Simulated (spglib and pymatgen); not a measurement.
Nb$_{3}$Sb in Pm-3n

```cif
data_Nb6Sb2
_chemical_formula_sum 'Nb6 Sb2'
_space_group_name_H-M_alt 'Pm-3n'
_space_group_IT_number 223
_space_group_name_Hall '-P 4n 2 3'
_cell_length_a 5.30247
_cell_length_b 5.30247
_cell_length_c 5.30247
_cell_angle_alpha 90.000
_cell_angle_beta 90.000
_cell_angle_gamma 90.000
loop_
_atom_site_label
_atom_site_type_symbol
_atom_site_symmetry_multiplicity
_atom_site_Wyckoff_symbol
_atom_site_fract_x
_atom_site_fract_y
_atom_site_fract_z
_atom_site_occupancy
Nb1 Nb 6 c 0.00000 0.50000 0.25000 1
Sb1 Sb 2 a 0.00000 0.00000 0.00000 1
```

Do the factor-group analysis of the Γ-point phonons.

Point group m-3m, 8 atoms in the primitive cell, 24 modes. Γ = A2g + Eg + T1g + T2g + 3T1u + 2T2u. Acoustic: T1u. IR active: 2T1u. Raman active: Eg + T2g. Silent: A2g + T1g + 2T2u. (Labels as in phonopy's character tables, standard setting.)

Coordinates from mp-2053 of the Materials Project (computed, not measured). Analysis: spglib and pymatgen, 0.01 Å.
